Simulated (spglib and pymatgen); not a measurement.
## Ag$_{2}$PHO$_{4}$ in P3₁12

Space group P3₁12 (No. 151); a = 6.283 Å, b = 6.283 Å, c = 9.090 Å, α = 90.00°, β = 90.00°, γ = 120.00°

```
atom  site  symmetry       x       y       z
----  ----  --------  ------  ------  ------
Ag      3a       ..2  0.1522  0.0761  0.0000
Ag      3a       ..2  0.2022  0.4044  0.6667
H       3b       ..2  0.6405  0.2810  0.1667
P       3a       ..2  0.5127  0.0254  0.6667
O       6c         1  0.1368  0.7311  0.0837
O       6c         1  0.4651  0.2720  0.2264
```

In the conventional cell, repeated periodically, the Ag atom at (0.2022, 0.4044, 0.6667) of the first cell is replaced by Sc; no atom relaxes.

What space group results, and how do the sites split?

Monoclinic, point group 2 (order 2, from 6), Pearson symbol mS48. (No energy is implied.) Sites in one of the equivalent settings:

Space group C2 (No. 5); a = 6.2826 Å, b = 10.8818 Å, c = 9.0898 Å, α = β = γ = 90.00°

```tsv
atom	site	symmetry	x	y	z
Ag	4c	1	0.1141	0.0380	0.8333
Ag	2b	2	0.5000	0.4239	0.5000
Ag	4c	1	0.3033	0.8989	0.1667
Sc	2b	2	0.5000	0.7022	0.5000
H	2a	2	0.0000	0.6405	0.0000
H	4c	1	0.0392	0.6797	0.3333
P	4c	1	0.2691	0.2436	0.1667
P	2b	2	0.5000	0.0127	0.5000
O	4c	1	0.0660	0.2028	0.2504
O	4c	1	0.2288	0.3656	0.0830
O	4c	1	0.1627	0.4316	0.5837
O	4c	1	0.3291	0.1360	0.0597
O	4c	1	0.4605	0.2675	0.2736
O	4c	1	0.3685	0.0965	0.6070
```

Coordinates from mp-707138 of the Materials Project (computed, not measured). Worked out with spglib and pymatgen to 0.01 Å.
